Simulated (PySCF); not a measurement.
C3H12AlN, charge -1, doublet, at the geometry of the source list (a state made from the parent by changing its charge; the spin is typed, not shown lowest) (in this run its highest filled SCF level lies above zero, so its values depend strongly on the basis, on diffuse functions most of all); M06/STO-3G in PySCF.

Here is a job for PySCF.
```python
from pyscf import gto, scf, dft

mol = gto.Mole()
mol.atom = '''
    Al   -0.229700    0.109300    0.188700
    C     0.076400    2.074600   -0.102500
    H     0.914200    2.335100   -0.760400
    H     0.269900    2.595800    0.839800
    H    -0.800500    2.566400   -0.534000
    C     0.417600   -0.702800    1.909000
    H     0.880600    0.034700    2.573300
    H     1.149900   -1.513100    1.806900
    H    -0.413100   -1.129900    2.479800
    C    -1.798100   -0.750400   -0.727100
    H    -2.551000   -0.009500   -1.012800
    H    -2.316600   -1.458000   -0.073300
    H    -1.570600   -1.307500   -1.643700
    N     1.302600   -0.620800   -1.077900
    H     1.401300   -1.626100   -0.968700
    H     2.188600   -0.179200   -0.848900
    H     1.078500   -0.418600   -2.048200
'''
mol.basis = 'sto-3g'
mol.charge = -1
mol.spin = 1
mol.verbose = 4
mol.build()

mf = dft.UKS(mol)
mf.xc = 'm06'
mf.grids.level = 2
mf.kernel()
```

Output, abridged:

```
PySCF version 2.14.0

[INPUT] verbose = 4
[INPUT] num. atoms = 17
[INPUT] num. electrons = 51
[INPUT] charge = -1
[INPUT] spin (= nelec alpha-beta = 2S) = 1
[INPUT] symmetry False subgroup None
[INPUT] Mole.unit = angstrom
[INPUT] Symbol           X                Y                Z      unit          X                Y                Z       unit  Magmom
[...]
nuclear repulsion = 233.670111987144
number of shells = 29
number of NR pGTOs = 123
number of NR cGTOs = 41
basis = sto-3g
ecp = {}

******** <class 'pyscf.dft.uks.UKS'> ********
method = UKS
initial guess = minao
damping factor = 0
level_shift factor = 0
DIIS = <class 'pyscf.scf.diis.CDIIS'>
diis_start_cycle = 1
diis_space = 8
diis_damp = 0
SCF conv_tol = 1e-09
SCF conv_tol_grad = None
SCF max_cycles = 50
direct_scf = True
direct_scf_tol = 1e-13
number electrons alpha = 26  beta = 25
XC library pyscf.dft.libxc version 7.1.2
    S. Lehtola, C. Steigemann, M. J. T. Oliveira, and M. A. L. Marques,  SoftwareX 7, 1–5 (2018)
XC functionals = m06
    Y. Zhao and D. G. Truhlar,  Theor. Chem. Acc. 120, 215 (2008)
    Y. Zhao and D. G. Truhlar,  Theor. Chem. Acc. 120, 215 (2008)
radial grids:
    Treutler-Ahlrichs [JCP 102, 346 (1995); DOI:10.1063/1.469408] (M4) radial grids

becke partition: Becke, JCP 88, 2547 (1988); DOI:10.1063/1.454033
pruning grids: <function nwchem_prune>
grids dens level: 2
symmetrized grids: False
atomic radii adjust function: <function treutler_atomic_radii_adjust>
small_rho_cutoff = 0
Set gradient conv threshold to 3.16228e-05
tot grids = 120976
init E= -413.215495190106

cycle= 1 E= -412.909885979063  delta_E= 0.306  |g|= 0.522  |ddm|= 3.67

cycle= 2 E= -412.864106220888  delta_E= 0.0458  |g|= 0.523  |ddm|= 4.44
cycle= 3 E= -413.056162668031  delta_E= -0.192  |g|= 0.236  |ddm|= 4.25
cycle= 4 E= -413.111088004827  delta_E= -0.0549  |g|= 0.0216  |ddm|= 2.35
cycle= 5 E= -413.111486155867  delta_E= -0.000398  |g|= 0.00564  |ddm|= 0.0612
cycle= 6 E= -413.111433192503  delta_E= 5.3e-05  |g|= 0.012  |ddm|= 0.197
cycle= 7 E= -413.111556921055  delta_E= -0.000124  |g|= 0.00665  |ddm|= 0.0453
cycle= 8 E= -413.111647538646  delta_E= -9.06e-05  |g|= 0.00199  |ddm|= 0.0821
cycle= 9 E= -413.111687319573  delta_E= -3.98e-05  |g|= 0.000839  |ddm|= 0.116
cycle= 10 E= -413.11169468698  delta_E= -7.37e-06  |g|= 0.000304  |ddm|= 0.0687
cycle= 11 E= -413.11169466053  delta_E= 2.64e-08  |g|= 0.000361  |ddm|= 0.00443
cycle= 12 E= -413.111694842962  delta_E= -1.82e-07  |g|= 7.55e-05  |ddm|= 0.00473
cycle= 13 E= -413.111694850495  delta_E= -7.53e-09  |g|= 1.31e-05  |ddm|= 0.000857
cycle= 14 E= -413.111694850638  delta_E= -1.43e-10  |g|= 3.81e-06  |ddm|= 0.000504
Extra cycle  E= -413.11169485061  delta_E= 2.75e-11  |g|= 7.99e-06  |ddm|= 0.00011
converged SCF energy = -413.11169485061  <S^2> = 0.75052742  2S+1 = 2.0005274
```
